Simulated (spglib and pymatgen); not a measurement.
**Rb₂PrCl₅: a form to analyse**

Space group Pnma (No. 62); a = 13.184 Å, b = 8.976 Å, c = 8.243 Å, α = 90.00°, β = 90.00°, γ = 90.00°

```
atom  site  symmetry       x       y       z
----  ----  --------  ------  ------  ------
Rb      8d         1  0.1709  0.0061  0.9422
Pr      4c       .m.  0.0055  0.2500  0.4270
Cl      8d         1  0.0725  0.5427  0.3359
Cl      4c       .m.  0.1793  0.2500  0.6194
Cl      4c       .m.  0.0099  0.2500  0.0871
Cl      4c       .m.  0.2995  0.2500  0.1556
```

Primitive lattice vectors (Å):
```
13.1836   0.0000   0.0000
 0.0000   8.9759   0.0000
 0.0000   0.0000   8.2429
```

Q: Compute the reciprocal basis b1, b2, b3 (a_i·b_j = 2π δ_ij).

A: rows in 1/Å:
```
0.4766  0.0000  0.0000
0.0000  0.7000  0.0000
0.0000  0.0000  0.7623
```

Zone volume 0.2543 Å⁻³.

Q: How many irreducible k-points remain of a Γ-centred 4×6×6 mesh, with time reversal?

A: 48 of 144.

Coordinates from mp-28275 of the Materials Project (computed, not measured). (spglib and pymatgen; tolerance 0.01 Å.)
